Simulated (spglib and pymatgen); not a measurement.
Space group P4/nmm, origin choice 1 (No. 129); a = b = 4.4312 Å, c = 10.9976 Å, α = β = γ = 90.00°

```csv
atom,site,symmetry,x,y,z
Ce,2c,4mm,0.5000,0.0000,0.2461
Sn,2c,4mm,0.0000,0.5000,0.1308
Sn,2b,-4m2,0.5000,0.5000,0.5000
Ir,2c,4mm,0.0000,0.5000,0.3658
Ir,2a,-4m2,0.0000,0.0000,0.0000
```

Decompose the zone-centre vibrations into irreducible representations and say which are IR or Raman active.

Point group 4/mmm, 10 atoms in the primitive cell, 30 modes. Γ = 3A1g + 2B1g + 5Eg + 5A2u + 5Eu. Acoustic: A2u + Eu. IR active: 4A2u + 4Eu. Raman active: 3A1g + 2B1g + 5Eg. Silent: none. (Labels as in phonopy's character tables, standard setting.)

The structure is the DFT-relaxed one (GGA, GGA+U or r2SCAN) of Materials Project entry mp-21358. By spglib and pymatgen, symprec 0.01 Å.
